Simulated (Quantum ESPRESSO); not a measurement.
Field gradients of RbLuO₂ from the PAW reconstruction of the field gradient on a scalar-relativistic PBE ground state (a modified build of Quantum ESPRESSO, JTH datasets), 22.5 Ha, k-mesh 8×8×8 through Γ:

```xyz
4
Lattice="1.6885 0.9748 6.4743 -1.6885 0.9748 6.4743 0.0000 -1.9497 6.4743" Properties=species:S:1:pos:R:3 pbc="T T T"
Rb     0.0000     0.0000     0.0000
Lu     0.0000     0.0000     9.7115
O      0.0000     0.0000    15.0737
O      0.0000     0.0000     4.3492
```
The geometry is a computed Materials Project entry, not a measured one. It is RbLuO2 in R-3m; whether this form has been observed was not checked. Stability against distortions was not tested. Forces on the atoms reach 1.02 eV/Å at this level. The run has no spin polarisation.

Vzz is the sum of three terms, each taken along its main axis: the smooth valence density, the ions (nucleus and frozen core) with the augmentation charges of all other spheres, and the all-electron minus smooth density in the atom's own sphere. The split hangs on the datasets.  Cores are frozen. Rb, Lu had no test against all-electron runs. Spin–orbit coupling is left out, a limit on Lu.

```json
[
 {"site": "Rb (atom 1)", "smooth valence density": "-0.162", "ions and other spheres": "0.117", "own sphere": "?", "Vzz (a.u.)": "?"},
 {"site": "Lu (atom 2)", "smooth valence density": "0.240", "ions and other spheres": "-0.242", "own sphere": "?", "Vzz (a.u.)": "?"}
]
```

Q: Fill in the missing entries.

A: 
- Rb (atom 1), own sphere: -1.372
- Rb (atom 1), Vzz (a.u.): -1.417
- Lu (atom 2), own sphere: 1.988
- Lu (atom 2), Vzz (a.u.): 1.986
